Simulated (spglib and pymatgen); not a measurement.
Simulated powder pattern, Fe Kα, λ = 1.93735 Å (kinematic, ideal powder, no thermal factors, no anomalous dispersion; the 14 strongest lines at most, above 1 %, up to 2θ = 90°):

| 2θ (°) | I/Imax (%) |
|---|---|
| 25.10 | 14 |
| 37.69 | 9.0 |
| 44.21 | 56 |
| 49.58 | 19 |
| 51.51 | 35 |
| 52.95 | 68 |
| 57.12 | 22 |
| 59.46 | 100 |
| 62.64 | 9.5 |
| 63.36 | 30 |
| 68.58 | 7.7 |
| 81.35 | 11 |
| 85.30 | 8.5 |
| 87.93 | 17 |

Q: Pick the candidate that matches the pattern.
(A) Mg(MnGe)6, P6/mmm (No. 191), a = b = 5.1482 Å, c = 8.1045 Å, α = β = 90.00°, γ = 120.00°
(B) Mn3GeC, Pm-3m (No. 221), a = b = c = 3.7934 Å, α = β = γ = 90.00°
(C) Dy(MnGe)2, I4/mmm (No. 139), a = b = 4.0704 Å, c = 10.9661 Å, α = β = γ = 90.00°
(D) Mg2MnGa3, Cmcm (No. 63), a = 5.4999 Å, b = 8.6735 Å, c = 8.5034 Å, α = β = γ = 90.00°

A: A, Mg(MnGe)6, P6/mmm (No. 191), a = b = 5.1482 Å, c = 8.1045 Å, α = β = 90.00°, γ = 120.00°

Other candidates: Mg2MnGa3, DFT-relaxed, Materials Project mp-1210648; Dy(MnGe)2, DFT-relaxed, Materials Project mp-21000; Mn3GeC, DFT-relaxed, Materials Project mp-20180.

The structure is the DFT-relaxed one (GGA, GGA+U or r2SCAN) of Materials Project entry mp-1211250. (spglib and pymatgen; tolerance 0.01 Å.)
